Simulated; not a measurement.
Output of an unnamed-code run (abridged):

```
WARN output.stress: scf.convergence.dr2_threshold = 1e-7 eV (the SCF's general default) is looser than the 1e-9 eV advised for a printed stress (1e-10 eV for …
WARN output.stress: scf.exx.energy_threshold = 1e-6 eV is looser than the 1e-7 eV advised for a stress under a hybrid functional (1e-8 eV for each atom of the …
WARN dft: RAYON_NUM_THREADS=1 ignored (pool sized by the plan → 1); use --threads N
Pseudopotentials: kind: paw
Pseudopotential: K, paw, valence charge 9
Pseudopotential: Al, paw, valence charge 3
Pseudopotential: Cu, paw, valence charge 19
Pseudopotential: F, paw, valence charge 7
Crystal: 10 atoms, lattice volume = 141.141 Å³
Basis set: ecut = 420.4159175005146 eV, 2733 PW (Γ), exchange–correlation on 80×80×80 points (8 copies of the dense FFT grid, shifted against one another)
Bands: 51, of which v1, the nominal top of the filled ones, is band 41 counted from 1 (40 counted from 0)
Symmetry: 48 space group operations
Space group: Fm-3m (ITA 225), of the structure as read, at distance tolerance 5.2e-5 Å
k-points: 4 of 27
PAW frozen core: K, regenerated for the run's functional, and the local potential with it
PAW frozen core: Al, regenerated for the run's functional, and the local potential with it
PAW frozen core: Cu, regenerated for the run's functional, and the local potential with it
PAW frozen core: F, regenerated for the run's functional, and the local potential with it
Initial density: superposition of atomic densities (neutral atoms: chi_scale 0, normalization atom), corrected by the library's trained network
Initial wavefunctions: pseudopotential atomic-orbital guess
Eigensolver: davidson
Functional: x = pbe(κ = 0.804, μ = 0.2195149727645171), c = pbe(β = 0.06672455060314922), warm-up for x = pbe(κ = 0.804, μ = 0.2195149727645171) + 0.25 (exact − pbe) at short range (hse, ω = 0.20786987370883472 Å⁻¹), c = pbe(β = [...]
   [... inner SCF lines left out ...]
SCF 1 stopped early in 5 iterations: F = -15099.205808 eV  dr2 = 2.11e-5
Functional: x = pbe(κ = 0.804, μ = 0.2195149727645171) + 0.25 (exact − pbe) at short range (hse, ω = 0.20786987370883472 Å⁻¹), c = pbe(β = 0.06672455060314922); HSE06 as pw.x's `hse` composes it (authors' and Libxc's form: `xc: wpbeh`)
Exchange kernel: α = 0.2500, screened, ω = 0.2079 Å⁻¹, Wigner–Seitz truncation, v(0) = 1036.9916 eV·Å³, q-mesh 3×3×3, nearest image of the exchange supercell L = 17.53 Å, pair-density grid 24×24×24, without the augmentation charges, whose exchange [...]
SCF 2 stopped early in 7 iterations: F = -15100.107673 eV  dr2 = 4.67e-6
hybrid outer 1: dexx = +3.041e-2 eV, tail = 1.12e-4 eV
Exchange kernel: α = 0.2500, screened, ω = 0.2079 Å⁻¹, Wigner–Seitz truncation, v(0) = 1036.9916 eV·Å³, q-mesh 3×3×3, nearest image of the exchange supercell L = 17.53 Å, pair-density grid 24×24×24, without the augmentation charges, whose exchange [...]
SCF 3 converged in 5 iterations: F = -15100.107919 eV  dr2 = 7.73e-9
hybrid outer 2: dexx = +1.016e-6 eV, tail = 8.32e-8 eV, Δε = 6.10e-3 eV (about 2.28e-4 eV left of the loop's levels), ΔF = 2.72e-3 eV/Å (tail 6.59e-4)
Exchange kernel: α = 0.2500, screened, ω = 0.2079 Å⁻¹, Wigner–Seitz truncation, v(0) = 1036.9916 eV·Å³, q-mesh 3×3×3, nearest image of the exchange supercell L = 17.53 Å, pair-density grid 24×24×24, without the augmentation charges, whose exchange [...]
SCF 4 converged in 2 iterations: F = -15100.107920 eV  dr2 = 2.95e-10
hybrid outer 3: dexx = +1.311e-9 eV, tail = 7.18e-10 eV, Δε = 2.14e-4 eV (about 3.09e-5 eV left of the loop's levels), ΔF = 3.56e-5 eV/Å (tail 3.50e-5)
hybrid SCF converged: 3 outer / 14 inner (+5 warm-up), last move |dexx| = 1.31e-9 eV, tail = 7.18e-10 eV
Stability not checked (fock_operator)
Free energy (F): -15100.107920 eV
Frozen-core exchange: fock
Harris-Foulkes:  -15100.107920 eV  (|F-HF|=3.09e-11)
Internal energy: -15100.107920 eV  (E = F + TS)
E sigma→0 (E₀):  -15100.107920 eV
Fermi energy:    6.562860 eV
--- Per-component energies (eV) ---
  E_band       = -1076.009048
  E_kinetic    = 2091.447205
  E_local      = -10448.376663  (includes V_loc(G=0)·N_el)
  E_nonlocal   = 897.260996
  E_hartree    = 4332.717334
  E_xc         = -702.266697
  E_vxc        = -862.538679  (∫ρ·V_xc dr)
  E_exx        = -322.886451  (= α·E_x^exact, valence–valence)
  E_paw        = -4788.175941  (= ΣΔE_a)
  E_vpaw       = -773.477669  (= ΣTr[D̂ρ^β])
  E_aug_tail   = 0.012830  (compensation charges beyond the density's cutoff)
  E_ewald      = -6159.106980
  E_core_change = -0.733556  (= ΣΔE_core)
  E_smearing   = -0.000000  (= −TS)
  E_closure    = 0.000003  (closes the sum)
  Σ components = -15100.107920   (vs F -15100.107920, Δ=0.00e0)
--- Forces (eV/Å), atoms counted from 1 ---
  atom   1  K     -0.00000000     0.00000000    -0.00000000
  atom   2  K     -0.00000000     0.00000000     0.00000000
  atom   3  Al    -0.00000000     0.00000000    -0.00000000
  atom   4  Cu     0.00000000    -0.00000000    -0.00000000
  atom   5  F     -0.43019123    -0.00000000     0.00000000
  atom   6  F      0.43019123     0.00000000    -0.00000000
  atom   7  F      0.00000000    -0.43019123     0.00000000
  atom   8  F     -0.00000000     0.43019123     0.00000000
  atom   9  F      0.00000000    -0.00000000    -0.43019123
  atom  10  F     -0.00000000    -0.00000000     0.43019123
  max |Σ_I F_I| component: 1.11e-16 eV/Å
--- Stress (GPa, compression-positive) ---
       -3.236130      -0.000000      -0.000000
       -0.000000      -3.236130      -0.000000
       -0.000000      -0.000000      -3.236130
  P = ⅓ Tr σ = -3.2361 GPa (-32.361 kbar)
  The stress holds the Pulay correction. Without it, at fixed plane waves, as pw.x and ABINIT print it: P = -3.5199 GPa
--- Band table (eV) ---
  k-point 0: bands = ["-109.7264", "-65.6617", "-65.6617", "-65.6617", "-26.8357", "-26.7981", "-21.5935", "-20.9665", "-20.9665", "-20.9665", "-20.7106", "-20.7106", "-9.0941", "-9.0941", "-9.0941", "-8.9626", "-8.9626", "-8.9626", "-4.2221", [...]
  k-point 1: bands = ["-109.7265", "-65.6618", "-65.6618", "-65.6617", "-26.8239", "-26.8052", "-21.5629", "-21.0239", "-20.9509", "-20.9509", "-20.7299", "-20.7299", "-9.0408", "-9.0408", "-8.9882", "-8.9739", "-8.9739", "-8.9249", "-3.8932", [...]
  k-point 2: bands = ["-109.7264", "-65.6617", "-65.6617", "-65.6617", "-26.8230", "-26.8045", "-21.5574", "-20.9745", "-20.9745", "-20.9731", "-20.7732", "-20.7069", "-9.0414", "-9.0414", "-8.9691", "-8.9435", "-8.9347", "-8.9347", "-3.8508", [...]
  k-point 3: bands = ["-109.7265", "-65.6618", "-65.6617", "-65.6617", "-26.8130", "-26.8129", "-21.5448", "-21.0136", "-20.9709", "-20.9554", "-20.7587", "-20.7275", "-9.0069", "-9.0017", "-8.9735", "-8.9675", "-8.9299", "-8.9086", "-3.6959", [...]
```

The structure:

```xyz
10
Lattice="0.0000 4.1325 4.1325 4.1325 0.0000 4.1325 4.1325 4.1325 0.0000" Properties=species:S:1:pos:R:3 pbc="T T T"
K      6.1987     6.1987     6.1987
K      2.0662     2.0662     2.0662
Al     0.0000     0.0000     0.0000
Cu     4.1325     4.1325     4.1325
F      1.8475     4.1325     4.1325
F      6.4175     4.1325     4.1325
F      4.1325     1.8475     4.1325
F      4.1325     6.4175     4.1325
F      4.1325     4.1325     1.8475
F      4.1325     4.1325     6.4175
```

Problem. What input produced this log?

Solution. Other spellings and defaults could give the same log, and not every line can be read from it. The input that was run (DFT, HSE06, plane waves, default PAW files made with PBE):

Input for the unnamed code:
```yaml
# K2AlCuF6
crystal:
  lattice:
    - [0.00000000, 4.13245400, 4.13245400]
    - [4.13245400, 0.00000000, 4.13245400]
    - [4.13245400, 4.13245400, 0.00000000]
  atoms:
    - { symbol: K, position: [0.75000000, 0.75000000, 0.75000000] }
    - { symbol: K, position: [0.25000000, 0.25000000, 0.25000000] }
    - { symbol: Al, position: [0.00000000, 0.00000000, 0.00000000] }
    - { symbol: Cu, position: [0.50000000, 0.50000000, 0.50000000] }
    - { symbol: F, position: [0.77647000, 0.22353000, 0.22353000] }
    - { symbol: F, position: [0.22353000, 0.77647000, 0.77647000] }
    - { symbol: F, position: [0.22353000, 0.77647000, 0.22353000] }
    - { symbol: F, position: [0.77647000, 0.22353000, 0.77647000] }
    - { symbol: F, position: [0.22353000, 0.22353000, 0.77647000] }
    - { symbol: F, position: [0.77647000, 0.77647000, 0.22353000] }
basis:
  ecutwfc: 30.9 Ry
kpoints:
  mp_grid:
    grid: [3, 3, 3]
hamiltonian:
  xc: hse06
  pseudopotentials:
    kind: paw
scf:
  occupations:
    method: fermi_dirac
    width: 0.0037 Ry
output:
  forces: true
  eigenvalues: true
  stress: true
```

The starting cell comes from a database of computed structures (which also holds hypothetical and non-ambient phases and stackings), without a prior relaxation at this level. Its lattice was rescaled by a random factor within 2.5 % of one. With a pressure of about -3 GPa the cell is away from its equilibrium volume at this level. The unnamed code's pressure includes its estimate of the finite-basis (Pulay) stress.

The unnamed code is a program for electronic structure.
